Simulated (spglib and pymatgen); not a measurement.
ScAlCo in Amm2

```cif
data_Al8Co8Sc8
_chemical_formula_sum 'Sc8 Al8 Co8'
_space_group_name_H-M_alt 'Amm2'
_space_group_IT_number 38
_space_group_name_Hall 'A 2 -2'
_cell_length_a 8.14450
_cell_length_b 5.19652
_cell_length_c 8.81718
_cell_angle_alpha 90.000
_cell_angle_beta 90.000
_cell_angle_gamma 90.000
loop_
_atom_site_label
_atom_site_type_symbol
_atom_site_symmetry_multiplicity
_atom_site_Wyckoff_symbol
_atom_site_fract_x
_atom_site_fract_y
_atom_site_fract_z
_atom_site_occupancy
Sc1 Sc 4 c 0.29502 0.00000 0.66662 1
Sc2 Sc 4 c 0.17337 0.00000 0.32925 1
Al1 Al 4 c 0.23054 0.00000 0.00621 1
Al2 Al 4 e 0.50000 0.24537 0.41138 1
Co1 Co 2 b 0.50000 0.50000 0.66570 1
Co2 Co 4 d 0.00000 0.26739 0.09074 1
Co3 Co 2 a 0.00000 0.00000 0.82602 1
```

Q: How many optical modes are there at Γ, of which symmetry, and which show in IR and Raman spectra?

A: Point group mm2, 12 atoms in the primitive cell, 36 modes. Γ = 12A1 + 5A2 + 10B1 + 9B2. Acoustic: A1 + B1 + B2. IR active: 11A1 + 9B1 + 8B2. Raman active: 11A1 + 5A2 + 9B1 + 8B2. Silent: none. (Labels as in phonopy's character tables, standard setting.)

Coordinates from mp-1219393 of the Materials Project (computed, not measured). By spglib and pymatgen, symprec 0.01 Å.
